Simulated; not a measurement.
Unnamed-code run on LiLaO₂ (P1, 8 atoms in the cell): self-consistent single point.

Computed with LDA (PW92), default PAW files made with PBE (plane waves; the unnamed code).

```
LiLaO2
1.0
   -2.57091     2.57091     5.06647
    2.57091    -2.57091     5.06647
    2.57091     2.57091    -5.06647
Li La O
2 2 4
Direct
  0.75951   0.26827   0.51142
  0.98799   0.98812   0.97673
  0.25565   0.76286   0.52808
  0.51671   0.48052   0.00421
  0.12713   0.11403   0.48130
  0.59654   0.61493   0.47423
  0.38735   0.88191   0.01514
  0.86912   0.38937   0.00889
```

Reference input (self-consistent single point, DFT, LDA (PW92), plane waves, default PAW files made with PBE): basis.ecutwfc = 420 eV; kpoints.mp_grid.grid = 6 6 7; kpoints.mp_grid.shift = 0.5 0.5 0.5; hamiltonian.xc = lda; hamiltonian.pseudopotentials = {kind: paw} (the program's default PAW files); scf.occupations.method = gaussian; scf.occupations.width = 0.1 eV. This run's input differs from it in these lines:

Input for the unnamed code:
```diff
@@ -16,3 +16,3 @@
 basis:
-  ecutwfc: 420.0
+  ecutwfc: 170.0
 kpoints:
```

Log, with long lists cut:

```
SCF iter   1: F=—  HF=-14739.905570 eV  |F-HF|=—  |Δ(HF+E_count)|=         —  Δρ=1.98e-1  dr2=3.26e1  ethr=1.77e-3  ⟨swp⟩=7.1  Hψ=20005  notcnv=0
all-band conjugate gradients solve this SCF's bands
preconditioner: auto → Resta (q_TF=auto, 2.330 Å⁻¹)
SCF iter   2: F=—  HF=-14730.117322 eV  |F-HF|=—  |Δ(HF+E_count)|=    9.79e0  Δρ=5.33e-2  dr2=2.21e0  ethr=1.77e-3  ⟨swp⟩=3.9  Hψ=11479  notcnv=0  defer=235
   [... lines left out ...]
SCF iter   6: F=—  HF=-14729.326419 eV  |F-HF|=—  |Δ(HF+E_count)|=   2.84e-4  Δρ=2.14e-4  dr2=5.34e-5  ethr=2.23e-6  ⟨swp⟩=2.0  Hψ=5535  notcnv=0  defer=235
SCF iter   7: F=—  HF=-14729.326414 eV  |F-HF|=—  |Δ(HF+E_count)|=   4.68e-6  Δρ=3.69e-5  dr2=2.59e-6  ethr=1.03e-7  ⟨swp⟩=2.0  Hψ=5804  notcnv=0  defer=235
SCF iter   8: F=—  HF=-14729.326414 eV  |F-HF|=—  |Δ(HF+E_count)|=   2.26e-8  Δρ=1.80e-5  dr2=5.50e-7  ethr=4.97e-9  ⟨swp⟩=2.0  Hψ=5409  notcnv=0  defer=235
SCF iter   9: F=-14729.326414 eV  HF=-14729.326414 eV  |F-HF|=2.80e-8  |Δ(HF+E_count)|=   9.42e-8  Δρ=5.75e-6  dr2=5.50e-8  ethr=1.92e-10  ⟨swp⟩=9.6  Hψ=16936  notcnv=0
SCF 1 converged in 9 iterations: F = -14729.326414 eV  dr2 = 5.50e-8
Free energy (F): -14729.326414 eV
Internal energy: -14729.326414 eV  (E = F + TS)
E sigma→0 (E₀):  -14729.326414 eV
Fermi energy:    7.031418 eV
--- Forces (eV/Å), atoms counted from 1 ---
  atom   1  Li    -0.10781328    -0.03818014    -0.26361639
  atom   2  Li     0.18474527     0.45100623    -0.06763673
  atom   3  La    -0.90319909    -1.48389361     0.38640029
  atom   4  La     1.96658361    -4.08634923    -0.76694183
  atom   5  O      0.16024705    -2.23780303     0.25989961
  atom   6  O      0.32020074     3.44328435    -0.43480724
  atom   7  O      2.40224371     1.69763416    -1.50778865
  atom   8  O     -4.02321786     2.25422726     2.39447472
--- Stress (GPa, compression-positive) ---
        7.219399       0.385982      -7.813729
        0.385982       6.962169       2.539007
       -7.813729       2.539007      10.360770
  P = ⅓ Tr σ = 8.1808 GPa (81.808 kbar)
  The stress holds the Pulay correction. Without it, at fixed plane waves, as pw.x and ABINIT print it: P = -161.7829 GPa
```

The run converged in 9 iterations. Against the reference run the free energy goes up by 7.14 eV/atom, the pressure goes from 3.15 to 8.18 GPa, the largest force goes from 2.506 to 5.196 eV/Å and the gap on the mesh goes from 2.687 to 2.498 eV.

The starting cell was generated: these elements placed on a structure prototype, without a prior relaxation; it need not be a known phase or ordering of this composition. Its atoms were displaced at random. Forces in this geometry exceed 1 eV/Å. The unnamed code's pressure includes its estimate of the finite-basis (Pulay) stress. Without the estimate this run gives -161.78 GPa. The cutoff lies below the one recommended for these files. The shifted mesh does not hold Γ, so a gap read on it misses any band edge there.
